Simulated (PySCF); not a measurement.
Gas-phase reaction: (CH3)3SiCl ⇌ (CH3)3Si + Cl

Computed with PySCF and rigid-rotor harmonic-oscillator thermochemistry at 1 bar. † marks an energy on the PBE0/def2-TZVP geometry and frequencies. MP2 freezes the core. Open shells (unrestricted): (CH3)3Si (multiplicity 2), Cl (multiplicity 2); the rest are closed-shell singlets. Spin-orbit splitting is ignored; it lowers the true energy and changes the entropy of Cl. (CH3)3Si: computed as isolated molecules; such fragments, hydroxides, amides, oligomers or adducts are transient or little studied in the gas. MP2 isn't extrapolated to the basis-set limit.

MP2/def2-TZVPP† gives ΔH°(298 K) = 504 kJ.

Task: What do ωB97X-V/def2-TZVP†, PBE0/def2-SVP†, LDA/def2-TZVP† give?

Result: ωB97X-V/def2-TZVP†: 499 kJ; PBE0/def2-SVP†: 474 kJ; LDA/def2-TZVP†: 545 kJ. For scale, ΔH°(298 K) is 504 kJ at this level, 507 kJ at ωB97M-V/def2-TZVP†, and runs from 369 to 545 kJ over the 18 levels computed.
